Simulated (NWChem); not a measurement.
```tsv
	SMILES	formula	geometry optimised at
A	C[O][Be][GeH3]	CH6BeGeO	PBE0/def2-SVP
B	[Si](Br)S	SiHSBr, singlet	PBE0/def2-SVP
C	O=C=NB(Cl)Cl	CBCl2NO	PBE0/def2-SVP
D	[OH][AlH2]	AlH3O	PBE0/def2-SVP
```

Task: Rank by static isotropic polarisability, lowest first, as NWChem gives it at B3LYP/aug-cc-pVDZ. Flexible species stand in one conformer each, which need not be the lowest.

Result: D (34.1 bohr³), C (65.0 bohr³), A (71.7 bohr³), B (75.8 bohr³)
